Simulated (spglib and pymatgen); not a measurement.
```yaml
crystal:
  lattice:
    - [-2.15851, 4.80810, 6.17049]
    - [2.15851, -4.80810, 6.17049]
    - [2.15851, 4.80810, -6.17049]
  atoms:
    - { symbol: Dy, position: [0.31782, 0.31782, 0.00000] }
    - { symbol: Dy, position: [0.68218, 0.68218, 0.00000] }
    - { symbol: Dy, position: [0.00000, 0.00000, 0.00000] }
    - { symbol: Co, position: [0.38024, 0.10737, 0.27287] }
    - { symbol: Co, position: [0.61976, 0.89263, 0.72713] }
    - { symbol: Co, position: [0.83450, 0.10737, 0.72713] }
    - { symbol: Co, position: [0.16550, 0.89263, 0.27287] }
    - { symbol: Co, position: [0.69546, 0.50000, 0.19546] }
    - { symbol: Co, position: [0.30454, 0.50000, 0.80454] }
    - { symbol: Sn, position: [0.98209, 0.32313, 0.65896] }
    - { symbol: Sn, position: [0.01791, 0.67687, 0.34104] }
    - { symbol: Sn, position: [0.66417, 0.32313, 0.34104] }
    - { symbol: Sn, position: [0.33583, 0.67687, 0.65896] }
    - { symbol: Sn, position: [0.50000, 0.00000, 0.50000] }
```

**Question.** Convert this structure to an XYZ file.

**Answer.** 
```xyz
14
Lattice="-2.1585 4.8081 6.1705 2.1585 -4.8081 6.1705 2.1585 4.8081 -6.1705" Properties=species:S:1:pos:R:3 pbc="T T T"
Dy     0.0000     0.0000     3.9222
Dy     0.0000     0.0000     8.4188
Dy     0.0000     0.0000     0.0000
Co     0.0000     2.6240     1.3250
Co     2.1585     2.1841     4.8454
Co     0.0000     6.9922     1.3250
Co     2.1585    -2.1841     4.8454
Co     0.0000     1.8796     6.1705
Co     2.1585     2.9285     0.0000
Sn     0.0000     6.3367     3.9877
Sn     2.1585    -1.5286     2.1827
Sn     0.0000     3.2795     3.9877
Sn     2.1585     1.5286     2.1827
Sn     0.0000     4.8081     0.0000
```

Structure: Materials Project mp-20703, relaxed with DFT. (spglib and pymatgen; tolerance 0.01 Å.)
